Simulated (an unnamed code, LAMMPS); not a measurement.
# Site preference of a vacancy of O in amorphous 82P2O5-18La2O3 (mol %) (73 atoms), part 2 of 2

At which site of amorphous 82P2O5-18La2O3 (mol %) (73 atoms) does a vacancy of O cost least, and what about the site decides it?

unnamed code; Kohn-Sham DFT, r2SCAN, PAW (set soft_2), plane waves.

The cell: 18 P, 4 La and 51 O. The quench rate of 50 K/ps is orders of magnitude faster than experiment. The starting topology of bonds comes from the classical model. The Brillouin zone is sampled at Γ only, in a cell whose shortest periodic width is 10 Å. No spin–orbit coupling is included.

So far. Step 2 (Single point at the start): The r.m.s. force at the start is 1.1 eV/Å. Step 3 (Relaxation): The relaxation was stopped at its limit after 28 steps, 6.52 eV below its start, with a largest force component of 0.33 eV/Å.

**5. Vacancy of O, site O36**

The site has 1 bonded neighbour (P) at 1.47 Å on average, by cutoffs that count no bonds between two metal atoms or like ions. The change is made in the relaxed cell and the atoms are relaxed again, with spin allowed.

File input.yaml:

```yaml
crystal:
  lattice:
    - [10.29947, 0.0, 0.0]
    - [0.0, 10.29947, 0.0]
    - [0.0, 0.0, 10.29947]
  atoms:
    [... atom lines 1 to 32 left out ...]
    - { symbol: O, position: [0.59275, 0.75983, 0.24823] }
    - { symbol: O, position: [0.0881, 0.0657, 0.02988] }
    - { symbol: O, position: [0.43665, 0.32362, 0.82585] }
    - { symbol: O, position: [0.26116, 0.70683, 0.47029] }
    - { symbol: O, position: [0.0191, 0.42851, 0.39936] }
    - { symbol: O, position: [0.84227, 0.72363, 0.90537] }
    - { symbol: O, position: [0.47883, 0.2701, 0.58734] }
    [... atom lines 40 to 72 left out ...]
magnetization:
  spin_polarized: true
kpoints:
  mp_grid: { grid: [1, 1, 1] }
hamiltonian:
  xc: r2scan
scf:
  occupations: { method: fermi_dirac, width: 0.025 }
  lower_state_search: "off"
output:
  forces: true
  eigenvalues: true
relax:
  f_tol: 0.05
  max_steps: 90
```

Started as:

```sh
dft run input.yaml --threads 4 --pin off --max-ram 8192MiB --backend cpu --events-out ev --progress --plain --runs-dir out
```

Numbers of over 12 decimals in the logs are rounded to 6 here.

The log of the run:

```text
[...]
Pseudopotentials: kind: paw
Pseudopotential: P, paw, valence charge 5, recommended cutoff 500 eV (meta_gga), P.paw
Pseudopotential: La, paw, valence charge 11, recommended cutoff 500 eV (meta_gga), La.paw
Pseudopotential: O, paw, valence charge 6, recommended cutoff 500 eV (meta_gga), O.paw
[... 6 lines on functional and potentials left out ...]
Crystal: 72 atoms, lattice volume = 1092.558 Å³
Basis set: ecut = 500 eV, 27633 PW (Γ), exchange–correlation on 320×320×320 points (64 copies of the dense FFT grid, shifted against one another)
Bands: 290, of which v1, the nominal top of the filled ones, is band 217 counted from 1 (216 counted from 0)
Symmetry: 1 space group operations
Space group: P1 (ITA 1), of the structure as read, at distance tolerance 1.0e-4 Å
Magnetic group: BNS 1.1 (UNI 1), of the structure as read, at distance tolerance 1.0e-4 Å
k-points: 1
[... 10 lines on functional and potentials left out ...]
Initial density: superposition of atomic densities (chi_scale 0.1, normalization cell, long waves kept (reshape's long-wave potential 0.45 eV rms))
Starting moments: Σ|m| = 0.6 μB on 1 of 72 sites
Initial wavefunctions: pseudopotential atomic-orbital guess
[...]
SCF iter   1: F=-66956.817277 eV  HF=-67238.367862 eV  |F-HF|=2.82e2  |Δ(HF+E_count)|=         —  Δρ=6.47e-2 (↑6.47e-2 ↓6.43e-2)  dr2=3.24e2  dr2_τ=3.58e0  dr2_m=4.57e-2  M=0.208 μB ∫|m|=0.356 μB  β_m=0.30  ethr=3.10e-3  ⟨swp⟩=6.0  Hψ=2553  notcnv=0  defer=48
preconditioner: auto → Kerker (q_TF=auto, 2.339 Å⁻¹)  [metal: Δε(μ)=0.006 eV  Ē_g=13.436 eV  σ=0.025 eV  W_gap=0.06  n_scr=250 (ndim 8)  ℏωp=23.2 eV  f_vac=0.131  D(μ)=81.50/eV (n_scr^D=924)]
spin=Collinear: Kerker preconditioning applied to the charge; magnetization (m = ρ↑ − ρ↓) channel mixes plain (no charge-response kernel on spin).
SCF iter   2: F=-67160.953967 eV  HF=-67215.618894 eV  |F-HF|=5.47e1  |Δ(HF+E_count)|=    2.27e1  Δρ=3.47e-2 (↑3.47e-2 ↓3.46e-2)  dr2=8.01e1  dr2_τ=7.87e-1  dr2_m=2.20e-2  M=0.271 μB ∫|m|=0.402 μB  β_m=0.30  ethr=3.10e-3  ⟨swp⟩=3.0  Hψ=1180  notcnv=0  defer=88  κ⁻¹=1.0e0(r=1)
preconditioner: auto → Resta (q_TF=auto, 2.339 Å⁻¹)  ε∞=3.7  [insulator: Δε(μ)=0.098 eV  Ē_g=14.139 eV  σ=0.025 eV  W_gap=0.69  n_scr=250 (ndim 8)  ℏωp=23.2 eV  f_vac=0.134  D(μ)=17.81/eV (n_scr^D=80)  ε∞_Penn≈3.7]
spin=Collinear: Resta preconditioning applied to the charge; magnetization (m = ρ↑ − ρ↓) channel mixes plain (no charge-response kernel on spin).
SCF iter   3: F=-67186.806089 eV  HF=-67204.187365 eV  |F-HF|=1.74e1  |Δ(HF+E_count)|=    1.14e1  Δρ=2.21e-2 (↑2.17e-2 ↓2.21e-2)  dr2=3.02e1  dr2_τ=2.27e-1  dr2_m=1.94e-2  M=0.000 μB ∫|m|=0.171 μB  β_m=0.30  ethr=3.10e-3  ⟨swp⟩=8.0  Hψ=1478  notcnv=0  defer=92  κ⁻¹=7.3e-2(r=2)
[...]
SCF 1 converged in 14 iterations: F = -67198.179317 eV  dr2 = 4.68e-6
[...]
relax step   1: F+E_penalty+E_count = -67198.17931701 eV  Δ(F+E_penalty+E_count) = +0.000e0 eV  max|allowed force component| = 3.116e0 eV/Å  Δτ_max = 0.0000 Å  (14 SCF iters, dr2 threshold 6.25e-5 eV, accepted)
[...]
relax step   2: F+E_penalty+E_count = -67198.36375345 eV  Δ(F+E_penalty+E_count) = -1.844e-1 eV  max|allowed force component| = 2.147e0 eV/Å  Δτ_max = 0.1804 Å  (8 SCF iters, dr2 threshold 1.00e-4 eV, accepted)
[...]
relax step   5: F+E_penalty+E_count = -67198.48067834 eV  Δ(F+E_penalty+E_count) = +5.280e-2 eV  max|allowed force component| = 7.061e-1 eV/Å  Δτ_max = 0.2000 Å  (9 SCF iters, dr2 threshold 1.50e-5 eV, rejected (line search))
[...]
relax step  10: F+E_penalty+E_count = -67198.83976598 eV  Δ(F+E_penalty+E_count) = -4.195e-2 eV  max|allowed force component| = 5.328e-1 eV/Å  Δτ_max = 0.1840 Å  (8 SCF iters, dr2 threshold 1.00e-4 eV, accepted)
[...]
relax step  13: F+E_penalty+E_count = -67199.05126484 eV  Δ(F+E_penalty+E_count) = -3.320e-2 eV  max|allowed force component| = 2.344e-1 eV/Å  Δτ_max = 0.0687 Å  (8 SCF iters, dr2 threshold 8.93e-6 eV, accepted)
[...]
spin=Collinear: Resta preconditioning applied to the charge; magnetization (m = ρ↑ − ρ↓) channel mixes plain (no charge-response kernel on spin).
[...]
Step cancelled. What follows is not a result of the run: it is the report of the last solve that finished, which converged after 8 SCF iterations.
Magnetization: 0.0000 μB (217.0000 up, 217.0000 down)
Absolute magnetization: 0.0002 μB (∫|ρ↑−ρ↓|, with the PAW one-centre terms)
Spin contamination: 0.0000 ħ² per cell (⟨S²⟩ above its minimum at these occupations)
Per-site moments (μB) at R_I (Å): [(-5.070782018383732e-9, 0.605242), (-5.303689174053566e-9, 0.611584), (-1.658971732984495e-8, 0.611776), (2.1827609086215483e-9, 0.608995), (1.1684715699811282e-9, 0.599240), [...]
Free energy (F): -67199.051265 eV
Harris-Foulkes:  -67199.051261 eV  (|F-HF|=3.66e-6)
Internal energy: -67199.051265 eV  (E = F + TS)
E sigma→0 (E₀):  -67199.051265 eV
Fermi energy:    4.952932 eV
--- Per-component energies (eV) ---
[...]
Σ components = -67199.051265   (vs F -67199.051265, Δ=0.00e0)
--- Forces (eV/Å), atoms counted from 1 ---
  atom   1  P     -0.00748977    -0.00129142    -0.01582386
  atom   2  P     -0.07226930     0.00434950     0.04364925
  atom   3  P      0.09506069     0.01003540     0.02320905
  atom   4  P     -0.04017234    -0.03540711     0.06267857
[...]
atom  72  O      0.01073461     0.00183289     0.02674193
  max |Σ_I F_I| component: 8.81e-4 eV/Å
--- Band table (eV) ---
  k-point 0 ↑: bands = ["-29.2760", "-28.9754", "-28.9048", "-28.5413", [... 274 levels ...], "10.8875", "10.9583", "11.0380", "11.1056", "11.1599", "11.1994", "11.3242", "11.3547", "11.4469", "11.4752", "11.5002", "11.5669"]
  k-point 0 ↓: bands = ["-29.2760", "-28.9754", "-28.9048", "-28.5413", [... 274 levels ...], "10.8875", "10.9583", "11.0380", "11.1056", "11.1599", "11.1994", "11.3242", "11.3547", "11.4469", "11.4752", "11.5002", "11.5669"]
End of that report.
Error: SIGTERM received: cancelled by the caller after 2 completed SCF iterations
```

It took 19 min on 4 threads of Arm Neoverse V1, shared host; peak memory 3.9 GiB.

The relaxation was stopped at its limit after 13 steps, 0.872 eV below its start, with a largest force component of 0.23 eV/Å.

The surroundings of the place of the removed atom, after relaxation: 14 atoms, nearest first, with positions taken from that point. Atoms keep their numbers of the cell before the removal, where the removed atom was number 36.

| atom | x | y | z | distance (Å) | bonds |
| --- | --- | --- | --- | --- | --- |
| P18 | -0.35 | -1.42 | 0.31 | 1.49 | 3 |
| O72 | -1.77 | -1.67 | 0.76 | 2.55 | 2 |
| O31 | -0.16 | -2.40 | -1.09 | 2.64 | 2 |
| O60 | -1.79 | 0.99 | -1.74 | 2.69 | 2 |
| O67 | 0.90 | 1.26 | 2.42 | 2.88 | 2 |
| O45 | 0.51 | -2.51 | 1.46 | 2.95 | 2 |
| O34 | -0.79 | -0.44 | 3.12 | 3.25 | 2 |
| P16 | 0.62 | -0.05 | 3.34 | 3.39 | 4 |
| La22 | -0.94 | 3.20 | -1.19 | 3.54 | 6 |
| O54 | 1.71 | -1.03 | 2.95 | 3.57 | 2 |
| O24 | 3.60 | 0.19 | 0.52 | 3.65 | 2 |
| O29 | 0.82 | 1.44 | -3.27 | 3.67 | 2 |
| O35 | 2.63 | 2.37 | 1.00 | 3.68 | 2 |
| P13 | -2.38 | 0.22 | -2.88 | 3.75 | 4 |

The column of bonds counts only the pairs O-P within 2.11 Å, O-La within 3.19 Å; other neighbours, such as metal atoms beside each other in a compound, aren't counted, and periodic images can show an atom twice.

The largest move is 0.86 Å, by O45.

**6. Vacancy of O, site O29**

The site has 3 bonded neighbours (La2P) at 2.35 Å on average. 

Input and log are left out; they have the form of those shown for this kind of step.

Wall time 16 min (4 threads of Arm Neoverse V1, shared host); peak memory 3.9 GiB.

The relaxation was stopped at its limit after 8 steps, 0.678 eV below its start, with a largest force component of 0.63 eV/Å.

**7. Vacancy of O, site O68**

The site has 2 bonded neighbours (P2) at 1.61 Å on average. 

input.yaml, the sections that differ from step 5:

```yaml
crystal:
  lattice:
    - [10.29947, 0.0, 0.0]
    - [0.0, 10.29947, 0.0]
    - [0.0, 0.0, 10.29947]
  atoms:
    [... atom lines 1 to 64 left out ...]
    - { symbol: O, position: [0.2569, 0.13907, 0.18976] }
    - { symbol: O, position: [0.46861, 0.29743, 0.07561] }
    - { symbol: O, position: [0.27318, 0.20822, 0.96064] }
    - { symbol: O, position: [0.43044, 0.79209, 0.07293] }
    - { symbol: O, position: [0.05536, 0.80222, 0.40196] }
    - { symbol: O, position: [0.27379, 0.97954, 0.37788] }
    - { symbol: O, position: [0.03021, 0.90814, 0.81728] }
    [... atom lines 72 to 72 left out ...]
# magnetization, kpoints, hamiltonian, scf, output, relax: as in step 5
```

The log of the run:

```text
[...]
Pseudopotentials: kind: paw
Pseudopotential: P, paw, valence charge 5, recommended cutoff 500 eV (meta_gga), P.paw
Pseudopotential: La, paw, valence charge 11, recommended cutoff 500 eV (meta_gga), La.paw
Pseudopotential: O, paw, valence charge 6, recommended cutoff 500 eV (meta_gga), O.paw
[... 6 lines on functional and potentials left out ...]
Crystal: 72 atoms, lattice volume = 1092.558 Å³
Basis set: ecut = 500 eV, 27633 PW (Γ), exchange–correlation on 320×320×320 points (64 copies of the dense FFT grid, shifted against one another)
Bands: 290, of which v1, the nominal top of the filled ones, is band 217 counted from 1 (216 counted from 0)
Symmetry: 1 space group operations
Space group: P1 (ITA 1), of the structure as read, at distance tolerance 1.0e-4 Å
Magnetic group: BNS 1.1 (UNI 1), of the structure as read, at distance tolerance 1.0e-4 Å
k-points: 1
[... 10 lines on functional and potentials left out ...]
Initial density: superposition of atomic densities (chi_scale 0.1, normalization cell, long waves kept (reshape's long-wave potential 0.50 eV rms))
Starting moments: Σ|m| = 1.2 μB on 2 of 72 sites
Initial wavefunctions: pseudopotential atomic-orbital guess
[...]
SCF iter   1: F=-66915.073072 eV  HF=-67236.176888 eV  |F-HF|=3.21e2  |Δ(HF+E_count)|=         —  Δρ=6.83e-2 (↑6.83e-2 ↓6.70e-2)  dr2=3.63e2  dr2_τ=3.56e0  dr2_m=9.00e-2  M=0.117 μB ∫|m|=0.469 μB  β_m=0.30  ethr=3.10e-3  ⟨swp⟩=6.0  Hψ=2557  notcnv=0  defer=48
preconditioner: auto → Kerker (q_TF=auto, 2.339 Å⁻¹)  [metal: Δε(μ)=0.016 eV  Ē_g=13.375 eV  σ=0.025 eV  W_gap=0.16  n_scr=250 (ndim 8)  ℏωp=23.2 eV  f_vac=0.128  D(μ)=72.54/eV (n_scr^D=750)]
spin=Collinear: Kerker preconditioning applied to the charge; magnetization (m = ρ↑ − ρ↓) channel mixes plain (no charge-response kernel on spin).
SCF iter   2: F=-67162.449605 eV  HF=-67214.137141 eV  |F-HF|=5.17e1  |Δ(HF+E_count)|=    2.20e1  Δρ=3.51e-2 (↑3.51e-2 ↓3.50e-2)  dr2=7.72e1  dr2_τ=8.64e-1  dr2_m=4.61e-2  M=0.000 μB ∫|m|=0.286 μB  β_m=0.30  ethr=3.10e-3  ⟨swp⟩=3.0  Hψ=1508  notcnv=0  defer=96  κ⁻¹=1.0e0(r=1)
preconditioner: auto → Resta (q_TF=auto, 2.339 Å⁻¹)  ε∞=3.7  [insulator: Δε(μ)=0.616 eV  Ē_g=14.172 eV  σ=0.025 eV  W_gap=1.00  n_scr=250 (ndim 8)  ℏωp=23.2 eV  f_vac=0.130  D(μ)=0.00/eV (n_scr^D=0)  ε∞_Penn≈3.7]
spin=Collinear: Resta preconditioning applied to the charge; magnetization (m = ρ↑ − ρ↓) channel mixes plain (no charge-response kernel on spin).
SCF iter   3: F=-67184.856891 eV  HF=-67202.886441 eV  |F-HF|=1.80e1  |Δ(HF+E_count)|=    1.13e1  Δρ=2.21e-2 (↑2.21e-2 ↓2.21e-2)  dr2=3.06e1  dr2_τ=2.28e-1  dr2_m=2.44e-2  M=0.000 μB ∫|m|=0.243 μB  β_m=0.30  ethr=3.10e-3  ⟨swp⟩=6.0  Hψ=991  notcnv=0  defer=96  κ⁻¹=5.1e-2(r=2)
[...]
SCF iter  14: F=-67196.803628 eV  HF=-67196.803623 eV  |F-HF|=5.51e-6  |Δ(HF+E_count)|=   2.77e-5  Δρ=9.61e-6 (↑9.61e-6 ↓9.34e-6)  dr2=4.16e-6  dr2_τ=5.31e-8  dr2_m=1.31e-7  M=0.000 μB ∫|m|=0.002 μB  ethr=5.29e-9  ⟨swp⟩=6.0  Hψ=2538  notcnv=0
WARN: the starting moments were not kept: the SCF closed with an absolute magnetisation of 1.7e-3 μB, where they sum to 1.2 μB in size (2 sites). That is at most 0.1 of that sum. Measured as dr2_m measures the in/out step, that magnetisation stands 5.1e-7 eV from none, [...]
SCF 1 converged in 14 iterations: F = -67196.803628 eV  dr2 = 4.16e-6
[...]
relax step   1: F+E_penalty+E_count = -67196.80362838 eV  Δ(F+E_penalty+E_count) = +0.000e0 eV  max|allowed force component| = 2.319e0 eV/Å  Δτ_max = 0.0000 Å  (14 SCF iters, dr2 threshold 6.25e-5 eV, accepted)
[...]
relax step   2: F+E_penalty+E_count = -67197.19867034 eV  Δ(F+E_penalty+E_count) = -3.950e-1 eV  max|allowed force component| = 1.409e0 eV/Å  Δτ_max = 0.1949 Å  (8 SCF iters, dr2 threshold 1.00e-4 eV, accepted)
[...]
relax step   5: F+E_penalty+E_count = -67197.46100239 eV  Δ(F+E_penalty+E_count) = -8.211e-2 eV  max|allowed force component| = 2.670e-1 eV/Å  Δτ_max = 0.0970 Å  (11 SCF iters, accepted)
[...]
spin=Collinear: Resta preconditioning applied to the charge; magnetization (m = ρ↑ − ρ↓) channel mixes plain (no charge-response kernel on spin).
[...]
Step cancelled. What follows is not a result of the run: it is the report of the last solve that finished, which converged after 11 SCF iterations.
Magnetization: 0.0000 μB (217.0000 up, 217.0000 down)
Absolute magnetization: 0.0000 μB (∫|ρ↑−ρ↓|, with the PAW one-centre terms)
Spin contamination: 0.0000 ħ² per cell (⟨S²⟩ above its minimum at these occupations)
Per-site moments (μB) at R_I (Å): [(6.471310848880731e-8, 0.605616), (-2.079407223483773e-9, 0.612239), (1.4268580337856074e-7, 0.613129), (-1.2776373519007033e-7, 0.610757), (1.4685849329342848e-7, 0.604469), [...]
Free energy (F): -67197.461002 eV
Harris-Foulkes:  -67197.461002 eV  (|F-HF|=1.64e-7)
Internal energy: -67197.461002 eV  (E = F + TS)
E sigma→0 (E₀):  -67197.461002 eV
Fermi energy:    4.505234 eV
--- Per-component energies (eV) ---
[...]
Σ components = -67197.461002   (vs F -67197.461002, Δ=0.00e0)
--- Forces (eV/Å), atoms counted from 1 ---
  atom   1  P     -0.06623448     0.15493052    -0.04952663
  atom   2  P      0.02801743     0.02287761    -0.01456211
  atom   3  P     -0.06576891     0.01677384    -0.04372533
  atom   4  P     -0.05641033    -0.00442395     0.05183580
[...]
atom  72  O     -0.00440867     0.03531878    -0.00394119
  max |Σ_I F_I| component: 1.37e-4 eV/Å
--- Band table (eV) ---
  k-point 0 ↑: bands = ["-29.3561", "-29.0142", "-28.9325", "-28.8869", [... 274 levels ...], "10.8362", "10.8868", "10.9323", "11.0600", "11.0843", "11.1990", "11.2273", "11.2977", "11.3887", "11.4501", "11.5063", "11.5678"]
  k-point 0 ↓: bands = ["-29.3561", "-29.0142", "-28.9325", "-28.8869", [... 274 levels ...], "10.8362", "10.8868", "10.9323", "11.0600", "11.0843", "11.1990", "11.2273", "11.2977", "11.3887", "11.4501", "11.5063", "11.5678"]
End of that report.
Error: SIGTERM received: cancelled by the caller after 2 completed SCF iterations
```

Elapsed: 8.8 min, on 4 threads; peak memory 3.9 GiB.

The relaxation was stopped at its limit after 5 steps, 0.657 eV below its start, with a largest force component of 0.27 eV/Å.

The surroundings of the place of the removed atom, after relaxation: 12 atoms, nearest first, with positions taken from that point. Atoms keep their numbers of the cell before the removal, where the removed atom was number 68.

| atom | x | y | z | distance (Å) | bonds |
| --- | --- | --- | --- | --- | --- |
| P5 | -1.24 | -0.42 | -0.24 | 1.33 | 3 |
| P4 | 0.54 | 1.26 | -0.30 | 1.40 | 3 |
| O27 | 1.92 | 0.74 | -0.38 | 2.10 | 2 |
| O24 | -1.26 | -1.94 | 0.32 | 2.34 | 2 |
| O58 | 0.25 | 2.05 | 1.13 | 2.36 | 2 |
| O40 | -1.75 | -0.33 | -1.61 | 2.40 | 2 |
| O35 | -2.26 | 0.22 | 0.86 | 2.43 | 2 |
| O59 | 0.05 | 2.17 | -1.37 | 2.56 | 2 |
| O63 | 2.28 | -0.12 | 2.25 | 3.21 | 1 |
| P3 | -0.67 | -3.47 | 0.34 | 3.55 | 4 |
| O50 | 0.59 | -3.38 | 1.11 | 3.61 | 2 |
| P11 | -2.91 | 0.15 | 2.30 | 3.72 | 4 |

The column of bonds counts only the pairs O-P within 2.08 Å, O-La within 3.19 Å; other neighbours, such as metal atoms beside each other in a compound, aren't counted, and periodic images can show an atom twice.

The largest move is 0.47 Å, by O27.

**8. The sites compared**

All these cells hold the same atoms, so their energies can be compared with no chemical potential.

| site | neighbours | mean distance (Å) | atoms within 6 Å | energy over the best site (eV) | before relaxation (eV) | gain on relaxing (eV) |
| --- | --- | --- | --- | --- | --- | --- |
| O36 * | P | 1.47 | 59 | 0.00 | 0.00 | 0.87 |
| O29 * | La2P | 2.35 | 62 | 0.99 | 0.80 | 0.68 |
| O68 * | P2 | 1.61 | 58 | 1.59 | 1.38 | 0.66 |

* The relaxation didn't finish, so this cell's energy would fall further, and differences against it can move either way. Neighbours are those of the relaxed host within 2.08 Å (O-P), 3.19 Å (O-La); other pairs aren't counted.

**9. What came out**

The cheapest site is O36 (1 neighbour, P, relaxation unfinished); the dearest, O68 (2 neighbours, P2, relaxation unfinished), costs 1.6 eV more. By coordination the energies over the best site are 0.00 eV with 1 neighbour, 1.59 eV with 2 neighbours and 0.99 eV with 3 neighbours. Relaxation gains 0.66 to 0.87 eV and leaves the best site the same.

Caveats: Defects are neutral and interact with their images. The reference ran with fixed occupations, but 3 of the 3 defect cells with fermi-dirac smearing of 0.025 eV, spin polarised. The host's own relaxation stopped at its limit, so the gains on relaxing hold what was left of it. In the spin-polarised runs the search for a state of lower energy was switched off. Only 3 of the 51 O sites were tried; unless symmetry makes the others alike to these, a cheaper one may exist. The pressure of -2.8 GPa belongs to a cell and atoms that aren't relaxed at this level.

The DFT runs together took 57 min of wall time.

[Logs are printed without paths, hosts, clocks, repeated set-up lines and the standing remarks that a program may print on its own settings, such as how far it seeks lower states.]

[Hosts, paths, dates, database ids (printed as entryN), source tags and the programs' standing remarks are cut or masked in the printed files.]
